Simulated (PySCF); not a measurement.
Gas-phase reaction: 3 GeF4 + N2 → 3 GeF2 + 2 NF3

Method: PySCF energies plus ideal-gas RRHO corrections (1 bar). † marks an energy on the PBE0/def2-TZVP geometry and frequencies; other levels use their own. MP2 and CCSD(T) freeze the core. 6-31G* has spherical d functions here. All species are closed-shell singlets. Ge: all electrons, no relativistic terms. MP2 isn't extrapolated to the basis-set limit; its ΔH°(298 K) is 1937.3 kJ in def2-SVP and 1933.0 kJ in def2-TZVPP. CCSD(T) isn't extrapolated to the basis-set limit; its ΔH°(298 K) is 1800.6 kJ in def2-SVP and 1825.8 kJ in def2-TZVPP. The harmonic model lacks anharmonicity and excited electronic states, which grow with temperature; levels with a mode under 35 cm⁻¹ are left out.

```tsv
level	ΔE electronic, kJ	ΔH°(298 K), kJ	ΔS°(298 K), J/K	ΔG°(2500 K), kJ
CCSD(T)/def2-SVP†	1810	1801	232	1290
HF/6-31G*	1868	1865	235	1360
MP2/def2-SVP†	1947	1937	232	1426
PBE0/def2-TZVP	1644	1634	232	1123
ωB97M-V/def2-TZVP†	1670	1661	232	1150
ωB97X-V/def2-TZVP†	1700	1690	232	1179
```
ΔH° is lowest at PBE0/def2-TZVP and highest at MP2/def2-SVP†. No reference value is set beside these.
